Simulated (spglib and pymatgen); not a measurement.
This cell was written in a non-standard basis with a shifted origin.

```yaml
crystal:
  lattice:
    - [-20.10641, 4.05594, 2.28649]
    - [-5.09693, 9.70330, 2.99891]
    - [-7.05087, 0.27126, -6.25830]
  atoms:
    - { symbol: Rb, position: [0.85291, 0.15114, 0.55526] }
    - { symbol: Rb, position: [0.12131, 0.61434, 0.78686] }
    - { symbol: Rb, position: [0.27471, 0.73034, 0.13646] }
    - { symbol: Rb, position: [0.54051, 0.73034, 0.12126] }
    - { symbol: Rb, position: [0.54151, 0.15114, 0.12326] }
    - { symbol: Rb, position: [0.12231, 0.03514, 0.78886] }
    - { symbol: Rb, position: [0.80991, 0.61434, 0.35486] }
    - { symbol: Rb, position: [0.38811, 0.03514, 0.77366] }
    - { symbol: Se, position: [0.21371, 0.11814, 0.32276] }
    - { symbol: Se, position: [0.08891, 0.76954, 0.14826] }
    - { symbol: Se, position: [0.87871, 0.78814, 0.65776] }
    - { symbol: Se, position: [0.78411, 0.97734, 0.25236] }
    - { symbol: Se, position: [0.08721, 0.45014, 0.16036] }
    - { symbol: Se, position: [0.32611, 0.13414, 0.48646] }
    - { symbol: Se, position: [0.68711, 0.76954, 0.14866] }
    - { symbol: Se, position: [0.97571, 0.99594, 0.76146] }
    - { symbol: Se, position: [0.00821, 0.45014, 0.81716] }
    - { symbol: Se, position: [0.65461, 0.31534, 0.09296] }
    - { symbol: Se, position: [0.08531, 0.13414, 0.17506] }
    - { symbol: Se, position: [0.87641, 0.45234, 0.67326] }
    - { symbol: Se, position: [0.44601, 0.31314, 0.60366] }
    - { symbol: Se, position: [0.78641, 0.31314, 0.23686] }
    - { symbol: Se, position: [0.21681, 0.45234, 0.30646] }
    - { symbol: Se, position: [0.44911, 0.64734, 0.58736] }
    - { symbol: Se, position: [0.57751, 0.63134, 0.73506] }
    - { symbol: Se, position: [0.57561, 0.31534, 0.74976] }
    - { symbol: Se, position: [0.33671, 0.63134, 0.42366] }
    - { symbol: Se, position: [0.57391, 0.99594, 0.76186] }
    - { symbol: Si, position: [0.85941, 0.62114, 0.82606] }
    - { symbol: Si, position: [0.19261, 0.29074, 0.47876] }
    - { symbol: Si, position: [0.80341, 0.14434, 0.08406] }
    - { symbol: Si, position: [0.06221, 0.29074, 0.33936] }
    - { symbol: Si, position: [0.59781, 0.14434, 0.58766] }
    - { symbol: Si, position: [0.47021, 0.47474, 0.43136] }
    - { symbol: Si, position: [0.06501, 0.62114, 0.32246] }
    - { symbol: Si, position: [0.60061, 0.47474, 0.57076] }
```

Question: Determine the space group and list the independent atoms.

Answer: Monoclinic, point group 2/m, Pearson symbol mS72; the primitive cell holds 36 atoms. Sites, in one of the equivalent choices of origin:

Space group C2/c (No. 15); a = 16.0557 Å, b = 16.0848 Å, c = 9.4316 Å, α = 90.00°, β = 105.16°, γ = 90.00°

```
atom  site  symmetry       x       y       z
----  ----  --------  ------  ------  ------
Rb      8f         1  0.3443  0.3658  0.1217
Rb      8f         1  0.3671  0.0762  0.3753
Si      8f         1  0.0652  0.2960  0.1151
Si      8f         1  0.1028  0.1308  0.3990
Se      8f         1  0.0395  0.2163  0.5389
Se      8f         1  0.1702  0.2152  0.2632
Se      4e         2  0.0000  0.3823  0.2500
Se      8f         1  0.3796  0.1257  0.0261
Se      8f         1  0.2009  0.0566  0.5493
Se      4e         2  0.0000  0.0473  0.2500
```

Coordinates from mp-1209497 of the Materials Project (computed, not measured). By spglib and pymatgen, symprec 0.01 Å.
